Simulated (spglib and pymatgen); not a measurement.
An unreduced description of a crystal follows.

```
TaB2Mo
1.0
    3.12205     1.61160     4.28446
    0.00000     1.61160     4.28446
    3.12205    -1.61160     4.28446
B Mo Ta
2 1 1
Direct
  0.32036   0.44490   0.89318
  0.70145   0.18272   0.01209
  0.40443   0.77676   0.30911
  0.61408   0.85746   0.59946
```

Q: Reduce this cell to its standard setting and name the space group.

A: Orthorhombic, point group mm2, Pearson symbol oS8; the primitive cell holds 4 atoms. Sites, in one of the equivalent choices of origin:

Space group Amm2 (No. 38); a = 3.122 Å, b = 3.223 Å, c = 8.569 Å, α = β = γ = 90.00°

```json
[
 {"atom": "Ta", "site": "2a", "symmetry": "mm2", "x": "0.0000", "y": "0.0000", "z": "0.1460"},
 {"atom": "B", "site": "2b", "symmetry": "mm2", "x": "0.5000", "y": "0.5000", "z": "0.0586"},
 {"atom": "B", "site": "2a", "symmetry": "mm2", "x": "0.0000", "y": "0.0000", "z": "0.4397"},
 {"atom": "Mo", "site": "2b", "symmetry": "mm2", "x": "0.5000", "y": "0.5000", "z": "0.3557"}
]
```

Coordinates from mp-1217965 of the Materials Project (computed, not measured). Analysis: spglib and pymatgen, 0.01 Å.
